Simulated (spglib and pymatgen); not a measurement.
Space group P4/nmm, origin choice 1 (No. 129); a = b = 4.249 Å, c = 9.422 Å, α = β = γ = 90.00°

| atom | site | symmetry | x | y | z |
|---|---|---|---|---|---|
| La | 2c | 4mm | 0.5000 | 0.0000 | 0.2527 |
| Ni | 2c | 4mm | 0.0000 | 0.5000 | 0.1146 |
| Ni | 2b | -4m2 | 0.5000 | 0.5000 | 0.5000 |
| As | 2c | 4mm | 0.0000 | 0.5000 | 0.3721 |
| As | 2a | -4m2 | 0.0000 | 0.0000 | 0.0000 |

The cell is strained by -2 % along [100]; perpendicular directions and fractional coordinates are kept.

**Question.** Which space group has the crystal after this change?

**Answer.** Orthorhombic, point group mmm (order 8, from 16), Pearson symbol oP10. (No energy is implied.) Sites in one of the equivalent settings:

Space group Pmmn, origin choice 1 (No. 59); a = 4.1636 Å, b = 4.2485 Å, c = 9.4225 Å, α = β = γ = 90.00°

```
atom  site  symmetry       x       y       z
----  ----  --------  ------  ------  ------
La      2b       mm2  0.5000  0.0000  0.2527
Ni      2b       mm2  0.0000  0.5000  0.1146
Ni      2a       mm2  0.5000  0.5000  0.5000
As      2b       mm2  0.0000  0.5000  0.3721
As      2a       mm2  0.0000  0.0000  0.0000
```

The structure is the DFT-relaxed one (GGA, GGA+U or r2SCAN) of Materials Project entry mp-20044. Analysis: spglib and pymatgen, 0.01 Å.
